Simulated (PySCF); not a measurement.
Job for PySCF: D3(BJ) and D4 dispersion corrections on CH6AsBr (a complex), monomers drawn apart or pushed together.

```python
from pyscf import gto
from pyscf.dispersion import dftd3, dftd4

mol = gto.M(
    atom='''
    As   -0.16200513    0.17629576   -0.31535778
    H    -1.20082346   -0.91808891   -0.51505773
    H     0.96449427   -0.83068732   -0.13223707
    H     0.09795560    0.29750990   -1.81486621
    C    -1.42468264    0.44520688    6.40476245
    Br   -1.26437170   -1.49550692    6.19391165
    H    -1.25955909    0.88806068    5.42859642
    H    -0.67017430    0.75975393    7.11711072
    H    -2.42373263    0.65239998    6.77169888
    ''',
    basis='def2-svp',
    charge=0, spin=0, verbose=0, max_memory=1800)
d3, d4 = {}, {}
for xc in ['hf', 'pbe', 'blyp', 'revpbe', 'tpss', 'r2scan', 'b3lyp', 'pbe0', 'bhlyp', 'camb3lyp', 'b2plyp']:
    d3[xc] = float(dftd3.DFTD3Dispersion(mol, xc=xc, version='d3bj', atm=False).get_dispersion()['energy'])
    print(f'D3(BJ) {xc:10s} {d3[xc]:14.8f} Eh')
for xc in ['hf', 'pbe', 'blyp', 'revpbe', 'tpss', 'r2scan', 'b3lyp', 'pbe0', 'bhlyp', 'camb3lyp', 'b2plyp']:
    d4[xc] = float(dftd4.DFTD4Dispersion(mol, xc={'camb3lyp': 'cam-b3lyp'}.get(xc, xc), atm=True).get_dispersion()['energy'])
    print(f'D4     {xc:10s} {d4[xc]:14.8f} Eh')
```

Output:

```
D3(BJ) hf            -0.03940743 Eh
D3(BJ) pbe           -0.00394407 Eh
D3(BJ) blyp          -0.00865010 Eh
D3(BJ) revpbe        -0.01040065 Eh
D3(BJ) tpss          -0.00493831 Eh
D3(BJ) r2scan        -0.00104221 Eh
D3(BJ) b3lyp         -0.00706318 Eh
D3(BJ) pbe0          -0.00335509 Eh
D3(BJ) bhlyp         -0.00561788 Eh
D3(BJ) camb3lyp      -0.00301043 Eh
D3(BJ) b2plyp        -0.00326819 Eh
D4     hf            -0.01342537 Eh
D4     pbe           -0.00332954 Eh
D4     blyp          -0.00761901 Eh
D4     revpbe        -0.01153288 Eh
D4     tpss          -0.00450826 Eh
D4     r2scan        -0.00079831 Eh
D4     b3lyp         -0.00541390 Eh
D4     pbe0          -0.00275616 Eh
D4     bhlyp         -0.00396677 Eh
D4     camb3lyp      -0.00276365 Eh
D4     b2plyp        -0.00228993 Eh
```

The run finished.

Cost: around 0.05 core-seconds (rough).
